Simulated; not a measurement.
A self-consistent single point of SrCl2 (I4mm, 3 atoms in the cell) with the unnamed code.

Level of theory: PBE, harder PAW files (source: dft) (plane waves; the unnamed code).

The change in words: lattice scaled by 0.98; basis.ecutwfc: 30.9 Ry → 41.2 Ry; hamiltonian.pseudopotentials: {kind: paw} (the program's default PAW files) → {kind: paw, source: dft}. Reference geometry:
```
SrCl2
1.0
    0.00000     3.50745     3.50745
    3.50745     0.00000     3.50745
    3.50745     3.50745     0.00000
Sr Cl
1 2
Direct
  0.00713   0.00713   0.99287
  0.25000   0.25000   0.25000
  0.75000   0.75000   0.75000
```

Reference input (self-consistent single point, DFT, PBE, plane waves, default PAW files): basis.ecutwfc = 30.9 Ry; kpoints.mp_grid.grid = 6 6 6; hamiltonian.xc = pbe; hamiltonian.pseudopotentials = {kind: paw} (the program's default PAW files); scf.occupations.method = fermi_dirac; scf.occupations.width = 0.0007 Ry. This run's input differs from it in these lines:

Input for the unnamed code:
```diff
@@ -3,5 +3,5 @@
   lattice:
-    - [0.00000000, 3.50745000, 3.50745000]
-    - [3.50745000, 0.00000000, 3.50745000]
-    - [3.50745000, 3.50745000, 0.00000000]
+    - [0.00000000, 3.43730100, 3.43730100]
+    - [3.43730100, 0.00000000, 3.43730100]
+    - [3.43730100, 3.43730100, 0.00000000]
   atoms:
@@ -11,3 +11,3 @@
 basis:
-  ecutwfc: 30.9 Ry
+  ecutwfc: 41.2 Ry
 kpoints:
@@ -16,3 +16,3 @@
   xc: pbe
-  pseudopotentials: { kind: paw }
+  pseudopotentials: { kind: paw, source: dft }
 scf:
```

The program printed (abridged):

```
SCF iter   1: F=—  HF=-5712.393921 eV  |F-HF|=—  |Δ(HF+E_count)|=         —  Δρ=5.38e-2  dr2=3.60e0  ethr=3.10e-3  ⟨swp⟩=8.8  Hψ=3309  notcnv=0
all-band conjugate gradients solve this SCF's bands
preconditioner: auto → none
SCF iter   2: F=—  HF=-5710.960645 eV  |F-HF|=—  |Δ(HF+E_count)|=    1.43e0  Δρ=2.15e-2  dr2=2.38e-1  ethr=3.10e-3  ⟨swp⟩=4.7  Hψ=1443  notcnv=0
SCF iter   3: F=—  HF=-5710.914228 eV  |F-HF|=—  |Δ(HF+E_count)|=   4.64e-2  Δρ=9.38e-3  dr2=2.89e-2  ethr=9.93e-4  ⟨swp⟩=2.0  Hψ=790  notcnv=0
SCF iter   4: F=—  HF=-5710.919643 eV  |F-HF|=—  |Δ(HF+E_count)|=   5.42e-3  Δρ=2.75e-3  dr2=2.82e-3  ethr=1.21e-4  ⟨swp⟩=3.2  Hψ=805  notcnv=0
SCF iter   5: F=—  HF=-5710.920785 eV  |F-HF|=—  |Δ(HF+E_count)|=   1.14e-3  Δρ=3.22e-4  dr2=4.24e-5  ethr=1.18e-5  ⟨swp⟩=4.0  Hψ=1051  notcnv=0
SCF iter   6: F=—  HF=-5710.920839 eV  |F-HF|=—  |Δ(HF+E_count)|=   5.38e-5  Δρ=3.01e-5  dr2=9.83e-7  ethr=1.77e-7  ⟨swp⟩=2.4  Hψ=858  notcnv=0
SCF iter   7: F=-5710.920839 eV  HF=-5710.920839 eV  |F-HF|=7.84e-10  |Δ(HF+E_count)|=   5.00e-8  Δρ=6.16e-6  dr2=1.79e-8  ethr=4.17e-10  ⟨swp⟩=8.1  Hψ=3005  notcnv=0
SCF 1 converged in 7 iterations: F = -5710.920839 eV  dr2 = 1.79e-8
Free energy (F): -5710.920839 eV
Internal energy: -5710.920839 eV  (E = F + TS)
E sigma→0 (E₀):  -5710.920839 eV
Fermi energy:    6.323989 eV
--- Forces (eV/Å), atoms counted from 1 ---
  atom   1  Sr     0.00000000     0.00000000    -0.16383833
  atom   2  Cl    -0.00000000    -0.00000000     0.08189672
  atom   3  Cl     0.00000000     0.00000000     0.08189672
--- Stress (GPa, compression-positive) ---
        2.880283       0.000000       0.000000
        0.000000       2.880283      -0.000000
        0.000000       0.000000       2.857710
  P = ⅓ Tr σ = 2.8728 GPa (28.728 kbar)
  The stress holds the Pulay correction. Without it, at fixed plane waves, as pw.x and ABINIT print it: P = 2.8698 GPa
```

The run converged in 7 iterations. Against the reference run the pressure goes from 0.42 to 2.87 GPa, the largest force goes from 0.122 to 0.164 eV/Å and the gap on the mesh goes from 5.277 to 5.485 eV.

The starting cell has typed, rounded lattice constants, without a prior relaxation at this level. Its lattice was rescaled by up to half a per cent. One atom was moved a little off its site on purpose. For this run, on top of that: lattice scaled by 0.98. The unnamed code's pressure includes its estimate of the finite-basis (Pulay) stress. The cutoff lies below the one recommended for these files.
